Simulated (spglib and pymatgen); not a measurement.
Sm$_{5}$Ga$_{3}$: a form to analyse

A powder of Sm5Ga3 is tetragonal.

Simulated powder pattern, Mo Kα, λ = 0.71073 Å (kinematic, ideal powder, no thermal factors, no anomalous dispersion; the 18 strongest lines at most, above 1 %, up to 2θ = 45°):

```json
[
 {"2θ (°)": "11.93", "I/Imax (%)": "11"},
 {"2θ (°)": "12.09", "I/Imax (%)": "16"},
 {"2θ (°)": "13.54", "I/Imax (%)": "14"},
 {"2θ (°)": "14.50", "I/Imax (%)": "100"},
 {"2θ (°)": "14.88", "I/Imax (%)": "16"},
 {"2θ (°)": "15.45", "I/Imax (%)": "45"},
 {"2θ (°)": "16.65", "I/Imax (%)": "43"},
 {"2θ (°)": "16.99", "I/Imax (%)": "15"},
 {"2θ (°)": "21.95", "I/Imax (%)": "13"},
 {"2θ (°)": "23.12", "I/Imax (%)": "12"},
 {"2θ (°)": "23.39", "I/Imax (%)": "22"},
 {"2θ (°)": "23.87", "I/Imax (%)": "13"},
 {"2θ (°)": "25.15", "I/Imax (%)": "19"},
 {"2θ (°)": "28.29", "I/Imax (%)": "9.6"},
 {"2θ (°)": "29.35", "I/Imax (%)": "12"},
 {"2θ (°)": "29.62", "I/Imax (%)": "13"},
 {"2θ (°)": "29.83", "I/Imax (%)": "9.3"},
 {"2θ (°)": "35.61", "I/Imax (%)": "7.2"}
]
```

Q: Assign Miller indices and find the cell.

A: Centring I, a = 7.7628 Å, b = 7.7628 Å, c = 14.4358 Å, α = 90.00°, β = 90.00°, γ = 90.00°. Lines: 11.93° (202), 12.09° (211), 13.54° (114), 14.50° (213), 14.88° (220), 15.45° (204), 16.65° (310), 16.99° (006), 21.95° (411), 23.12° (217), 23.39° (413), 23.87° (316), 25.15° (334), 28.29° (318), 29.35° (514), 29.62° (417), 29.83° (523), 35.61° (624). The structure behind the pattern has space group I4/mcm (No. 140); the lines alone need not fix it.

Coordinates from mp-1105942 of the Materials Project (computed, not measured). Analysis: spglib and pymatgen, 0.01 Å.
